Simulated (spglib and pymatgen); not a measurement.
**K₃NaRe₂O₉ in P6₃/mmc**

Space group P6₃/mmc (No. 194); a = b = 6.126 Å, c = 14.551 Å, α = β = 90.00°, γ = 120.00°

| atom | site | symmetry | x | y | z |
|---|---|---|---|---|---|
| K | 2b | -6m2 | 0.0000 | 0.0000 | 0.2500 |
| K | 4f | 3m. | 0.3333 | 0.6667 | 0.1165 |
| Na | 2a | -3m. | 0.0000 | 0.0000 | 0.0000 |
| Re | 4f | 3m. | 0.6667 | 0.3333 | 0.1492 |
| O | 6h | mm2 | 0.5308 | 0.0616 | 0.2500 |
| O | 12k | .m. | 0.3658 | 0.1829 | 0.0936 |

### Question
Expand the sites to the full conventional cell.

### Answer
30 atoms, in fractional coordinates:

```json
[
 {"atom": "K", "x": "0.0000", "y": "0.0000", "z": "0.2500"},
 {"atom": "K", "x": "0.0000", "y": "0.0000", "z": "0.7500"},
 {"atom": "K", "x": "0.3333", "y": "0.6667", "z": "0.1165"},
 {"atom": "K", "x": "0.3333", "y": "0.6667", "z": "0.3835"},
 {"atom": "K", "x": "0.6667", "y": "0.3333", "z": "0.6165"},
 {"atom": "K", "x": "0.6667", "y": "0.3333", "z": "0.8835"},
 {"atom": "Na", "x": "0.0000", "y": "0.0000", "z": "0.0000"},
 {"atom": "Na", "x": "0.0000", "y": "0.0000", "z": "0.5000"},
 {"atom": "Re", "x": "0.3333", "y": "0.6667", "z": "0.6492"},
 {"atom": "Re", "x": "0.3333", "y": "0.6667", "z": "0.8508"},
 {"atom": "Re", "x": "0.6667", "y": "0.3333", "z": "0.1492"},
 {"atom": "Re", "x": "0.6667", "y": "0.3333", "z": "0.3508"},
 {"atom": "O", "x": "0.0616", "y": "0.5308", "z": "0.7500"},
 {"atom": "O", "x": "0.4692", "y": "0.5308", "z": "0.7500"},
 {"atom": "O", "x": "0.4692", "y": "0.9384", "z": "0.7500"},
 {"atom": "O", "x": "0.5308", "y": "0.0616", "z": "0.2500"},
 {"atom": "O", "x": "0.5308", "y": "0.4692", "z": "0.2500"},
 {"atom": "O", "x": "0.9384", "y": "0.4692", "z": "0.2500"},
 {"atom": "O", "x": "0.1829", "y": "0.3658", "z": "0.5936"},
 {"atom": "O", "x": "0.1829", "y": "0.3658", "z": "0.9064"},
 {"atom": "O", "x": "0.1829", "y": "0.8171", "z": "0.5936"},
 {"atom": "O", "x": "0.1829", "y": "0.8171", "z": "0.9064"},
 {"atom": "O", "x": "0.3658", "y": "0.1829", "z": "0.0936"},
 {"atom": "O", "x": "0.3658", "y": "0.1829", "z": "0.4064"},
 {"atom": "O", "x": "0.6342", "y": "0.8171", "z": "0.5936"},
 {"atom": "O", "x": "0.6342", "y": "0.8171", "z": "0.9064"},
 {"atom": "O", "x": "0.8171", "y": "0.1829", "z": "0.0936"},
 {"atom": "O", "x": "0.8171", "y": "0.1829", "z": "0.4064"},
 {"atom": "O", "x": "0.8171", "y": "0.6342", "z": "0.0936"},
 {"atom": "O", "x": "0.8171", "y": "0.6342", "z": "0.4064"}
]
```

Coordinates from mp-541393 of the Materials Project (computed, not measured). Analysis: spglib and pymatgen, 0.01 Å.
